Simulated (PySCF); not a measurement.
Gas-phase reaction: ZrOCl2 + Cl2 = ZrCl4 + O

Energies from PySCF, thermal terms from the rigid-rotor harmonic-oscillator model, ideal gas at 1 bar. † marks an energy on the PBE0/def2-TZVP geometry and frequencies; other levels use their own. MP2 freezes the core. Open shells (unrestricted): O (multiplicity 3, electronic degeneracy 9); the rest are closed-shell singlets. Spin-orbit splitting is ignored; it lowers the true energy and changes the entropy of O. B3LYP is the form with VWN-RPA correlation. Zr: scalar-relativistic def2 core potential, no spin-orbit coupling. ZrOCl2: computed as isolated molecules; such fragments, hydroxides, amides, oligomers or adducts are transient or little studied in the gas. MP2 isn't extrapolated to the basis-set limit; its ΔH°(298 K) is -35.9 kJ in def2-SVP and 18.6 kJ in def2-TZVPP. The harmonic model lacks anharmonicity and excited electronic states, which grow with temperature; levels with a mode under 35 cm⁻¹ are left out. Soft modes under 120 cm⁻¹ make the harmonic entropy rough for ZrOCl2, ZrCl4.

| level | ΔE electronic, kJ | ΔH°(298 K), kJ | ΔS°(298 K), J/K | ΔG°(2500 K), kJ |
|---|---|---|---|---|
| B3LYP/def2-TZVP† | -7 | -8 | -33 | 41 |
| MP2/def2-SVP† | -35 | -36 | -33 | 13 |
| MP2/def2-TZVPP† | 19 | 19 | -33 | 68 |
| PBE/def2-SVP | 15 | 15 | -32 | 61 |
| PBE0/def2-SVP† | -50 | -51 | -33 | -2 |
| ωB97M-V/def2-TZVP† | -13 | -14 | -33 | 36 |
| ωB97X-V/def2-TZVP† | -14 | -15 | -33 | 35 |
ΔH° is lowest at PBE0/def2-SVP† and highest at MP2/def2-TZVPP†. No reference value is set beside these.
